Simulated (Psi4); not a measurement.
C$_{4}$H$_{8}$O$_{2}$, charge +1, doublet, geometry from GFN2-xTB (a state made from the parent by changing its charge; the spin is typed, not shown lowest); BLYP/STO-3G run with Psi4 1.11.

The Psi4 input:
```
memory 2 GB

molecule {
1 2
  C     2.00294028   -0.41021361    0.16021527
  C     1.32017364    0.86190136   -0.23020413
  O    -0.05087630    0.69086457   -0.60976927
  C    -0.78972889   -0.14808163    0.06661509
  C    -2.24935043   -0.06307786   -0.26890317
  O    -0.37360402   -0.93543874    0.89428911
  H     1.30280795   -0.91414979    0.90202511
  H     2.09229054   -1.13156382   -0.65348369
  H     2.95175194   -0.24230305    0.66487282
  H     1.36509661    1.61938280    0.56399631
  H     1.78547838    1.30016501   -1.12863804
  H    -2.76622045    0.44666214    0.54677593
  H    -2.66678935   -1.06607459   -0.34734458
  H    -2.37278055    0.50130511   -1.19070072
symmetry c1
no_reorient
no_com
}

set basis sto-3g
set reference uks

energy('blyp')
print_variables()
```

Predict the main parts of the log of this Psi4 run.


```
   => Loading Basis Set <=

    Name: STO-3G
    Role: ORBITAL
    Keyword: BASIS

         ---------------------------------------------------------
                                   SCF
               by Justin Turney, Rob Parrish, Andy Simmonett
                          and Daniel G. A. Smith
                              UKS Reference
         ---------------------------------------------------------

  ==> Geometry <==

    Molecular point group: c1
    Full point group: C1

    Geometry (in Angstrom), charge = 1, multiplicity = 2:

       Center              X                  Y                   Z               Mass
    ------------   -----------------  -----------------  -----------------  -----------------
         C            2.002940280000    -0.410213610000     0.160215270000    12.000000000000
         C            1.320173640000     0.861901360000    -0.230204130000    12.000000000000
         O           -0.050876300000     0.690864570000    -0.609769270000    15.994914619570
         C           -0.789728890000    -0.148081630000     0.066615090000    12.000000000000
         C           -2.249350430000    -0.063077860000    -0.268903170000    12.000000000000
         O           -0.373604020000    -0.935438740000     0.894289110000    15.994914619570
         H            1.302807950000    -0.914149790000     0.902025110000     1.007825032230
         H            2.092290540000    -1.131563820000    -0.653483690000     1.007825032230
         H            2.951751940000    -0.242303050000     0.664872820000     1.007825032230
         H            1.365096610000     1.619382800000     0.563996310000     1.007825032230
         H            1.785478380000     1.300165010000    -1.128638040000     1.007825032230
         H           -2.766220450000     0.446662140000     0.546775930000     1.007825032230
         H           -2.666789350000    -1.066074590000    -0.347344580000     1.007825032230
         H           -2.372780550000     0.501305110000    -1.190700720000     1.007825032230

  Running in c1 symmetry.

  Rotational constants: A =      0.25701  B =      0.08933  C =      0.07042 [cm^-1]
  Rotational constants: A =   7705.04643  B =   2677.91677  C =   2111.19744 [MHz]
  Nuclear repulsion =  252.745808765598724

  Charge       = 1
  Multiplicity = 2
  Electrons    = 47
  Nalpha       = 24
  Nbeta        = 23

  ==> Algorithm <==

  SCF Algorithm Type is DF.
  DIIS enabled.
  MOM disabled.
  Fractional occupation disabled.
  Guess Type is SAD.
  Energy threshold   = 1.00e-06
  Density threshold  = 1.00e-06
  Integral threshold = 1.00e-12

  ==> Primary Basis <==

  Basis Set: STO-3G
    Blend: STO-3G
    Number of shells: 26
    Number of basis functions: 38
    Number of Cartesian functions: 38
    Spherical Harmonics?: true
    Max angular momentum: 1

  ==> DFT Potential <==

   => LibXC <=

    Version 7.1.2
    S. Lehtola, C. Steigemann, M. J. T. Oliveira, and M. A. L. Marques,  SoftwareX 7, 1–5 (2018) (10.1016/j.softx.2017.11.002)

   => Composite Functional: BLYP <=

    BLYP GGA Exchange-Correlation Functional

    P.J. Stephens et. al., J. Phys. Chem., 98, 11623-11627, 1994
    B. Miehlich et. al., Chem. Phys. Lett., 157(3), 200-206 1989

    Deriv               =              1
    GGA                 =           TRUE
    Meta                =          FALSE

    Exchange Hybrid     =          FALSE
    MP2 Hybrid          =          FALSE

   => Exchange Functionals <=

    1.0000     XC_GGA_X_B88

   => Correlation Functionals <=

    1.0000     XC_GGA_C_LYP

   => LibXC Density Thresholds  <==

    XC_GGA_C_LYP:  1.00E-14
    XC_GGA_X_B88:  1.00E-15

   => Molecular Quadrature <=

    Radial Scheme          =       TREUTLER
    Pruning Scheme         =           NONE
    Nuclear Scheme         =       TREUTLER

    Blocking Scheme        =         OCTREE
    BS radius alpha        =              1
    Pruning alpha          =              1
    Radial Points          =             75
[...]
    Using symmetric orthogonalization.

  ==> Pre-Iterations <==

  SCF Guess: Superposition of Atomic Densities via on-the-fly atomic UHF (no occupation information).

   -------------------------
    Irrep   Nso     Nmo
   -------------------------
     A         38      38
   -------------------------
    Total      38      38
   -------------------------

  ==> Iterations <==

                           Total Energy        Delta E     RMS |[F,P]|

   @DF-UKS iter SAD:  -301.18419219335459   -3.01184e+02   0.00000e+00
   @DF-UKS iter   1:  -303.19564159417820   -2.01145e+00   8.89468e-03 ADIIS/DIIS
   @DF-UKS iter   2:  -303.15156567411475    4.40759e-02   1.11205e-02 ADIIS/DIIS
   @DF-UKS iter   3:  -303.27226438540038   -1.20699e-01   3.71664e-03 ADIIS/DIIS
   @DF-UKS iter   4:  -303.27952114664549   -7.25676e-03   2.71924e-03 ADIIS/DIIS
   @DF-UKS iter   5:  -303.28604422988542   -6.52308e-03   4.27003e-04 ADIIS/DIIS
   @DF-UKS iter   6:  -303.28620334438978   -1.59115e-04   6.83873e-05 DIIS
   @DF-UKS iter   7:  -303.28620729159900   -3.94721e-06   2.54851e-05 DIIS
   @DF-UKS iter   8:  -303.28620791766292   -6.26064e-07   1.41273e-05 DIIS
   @DF-UKS iter   9:  -303.28620817196565   -2.54303e-07   6.51189e-06 DIIS
   @DF-UKS iter  10:  -303.28620821443639   -4.24707e-08   8.13308e-07 DIIS
  Energy and wave function converged.

  ==> Post-Iterations <==

   Electrons on quadrature grid:
      Nalpha   =   23.9999983654 ; deviation = -1.635e-06
      Nbeta    =   22.9999977002 ; deviation = -2.300e-06
      Ntotal   =   46.9999960656 ; deviation = -3.934e-06

   @Spin Contamination Metric:   2.387439471E-03
   @S^2 Expected:                7.500000000E-01
   @S^2 Observed:                7.523874395E-01
   @S   Expected:                5.000000000E-01
   @S   Observed:                5.000000000E-01

    Orbital Energies [Eh]
    ---------------------

    Alpha Occupied:

[...]
    Alpha Virtual:

[...]
    Beta Occupied:

[...]
    Beta Virtual:

[...]
    Final Occupation by Irrep:
              A
    DOCC [    23 ]
    SOCC [     1 ]
    NA   [    24 ]
    NB   [    23 ]

  @DF-UKS Final Energy:  -303.28620821443639

   => Energetics <=

    Nuclear Repulsion Energy =            252.7458087655987242
    One-Electron Energy =                -901.9733699763630739
    Two-Electron Energy =                 387.1680884550368091
    DFT Exchange-Correlation Energy =     -41.2267354587087951
    Empirical Dispersion Energy =           0.0000000000000000
    VV10 Nonlocal Energy =                  0.0000000000000000
    Total Energy =                       -303.2862082144363853

  UHF NO Occupations:
  HONO-2 :   22  A 1.9996964
  HONO-1 :   23  A 1.9993062
  HONO-0 :   24  A 1.0000000
  LUNO+0 :   25  A 0.0006938
  LUNO+1 :   26  A 0.0003036
  LUNO+2 :   27  A 0.0000917
  LUNO+3 :   28  A 0.0000367

Computation Completed

Properties will be evaluated at   0.000000,   0.000000,   0.000000 [a0]

Properties computed using the SCF density matrix

 Multipole Moments:

 ------------------------------------------------------------------------------------
     Multipole            Electronic (a.u.)      Nuclear  (a.u.)        Total (a.u.)
 ------------------------------------------------------------------------------------

 L = 1.  Multiply by 2.5417464519 to convert [e a0] to [Debye]
 Dipole X            :          0.0466588            0.0000002            0.0466590
 Dipole Y            :          0.1410161            0.0000000            0.1410162
 Dipole Z            :          0.0085140            0.0000004            0.0085144
 Magnitude           :                                                    0.1487788

 ------------------------------------------------------------------------------------

  Variable Map:
  ----------------------------------------------------------------------------
[...]
  Array Variable Map:
  ----------------------------------------------------------------------------
[...]
[...]
```
